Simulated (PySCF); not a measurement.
Input file for PySCF: D3(BJ) and D4 dispersion corrections on C2H2Cl2 (SMILES C=C(Cl)Cl).

```python
from pyscf import gto
from pyscf.dispersion import dftd3, dftd4

mol = gto.M(
    atom='''
    C    -0.58911291   -0.23090488    0.47658683
    C     0.39428899    0.15454687   -0.31898128
    Cl    1.03401311   -0.84923655   -1.57657626
    Cl    1.15234935    1.70620545   -0.19219694
    H    -0.95789235    0.42763481    1.24869718
    H    -1.03364619   -1.20824571    0.36247046
    ''',
    basis='def2-svp',
    charge=0, spin=0, verbose=0, max_memory=1800)
d3, d4 = {}, {}
for xc in ['hf', 'pbe', 'blyp', 'revpbe', 'tpss', 'r2scan', 'b3lyp', 'pbe0', 'bhlyp', 'camb3lyp', 'b2plyp']:
    d3[xc] = float(dftd3.DFTD3Dispersion(mol, xc=xc, version='d3bj', atm=False).get_dispersion()['energy'])
    print(f'D3(BJ) {xc:10s} {d3[xc]:14.8f} Eh')
for xc in ['hf', 'pbe', 'blyp', 'revpbe', 'tpss', 'r2scan', 'b3lyp', 'pbe0', 'bhlyp', 'camb3lyp', 'b2plyp']:
    d4[xc] = float(dftd4.DFTD4Dispersion(mol, xc={'camb3lyp': 'cam-b3lyp'}.get(xc, xc), atm=True).get_dispersion()['energy'])
    print(f'D4     {xc:10s} {d4[xc]:14.8f} Eh')
```

Output:

```
D3(BJ) hf            -0.04392190 Eh
D3(BJ) pbe           -0.00535313 Eh
D3(BJ) blyp          -0.01200014 Eh
D3(BJ) revpbe        -0.01362892 Eh
D3(BJ) tpss          -0.00687870 Eh
D3(BJ) r2scan        -0.00140912 Eh
D3(BJ) b3lyp         -0.00983259 Eh
D3(BJ) pbe0          -0.00469809 Eh
D3(BJ) bhlyp         -0.00790652 Eh
D3(BJ) camb3lyp      -0.00437174 Eh
D3(BJ) b2plyp        -0.00467320 Eh
D4     hf            -0.01976313 Eh
D4     pbe           -0.00532944 Eh
D4     blyp          -0.01206124 Eh
D4     revpbe        -0.01682402 Eh
D4     tpss          -0.00724637 Eh
D4     r2scan        -0.00120190 Eh
D4     b3lyp         -0.00874501 Eh
D4     pbe0          -0.00445210 Eh
D4     bhlyp         -0.00663406 Eh
D4     camb3lyp      -0.00451025 Eh
D4     b2plyp        -0.00370011 Eh
```

The run finished.

Cost: around 0.04 core-seconds (rough).
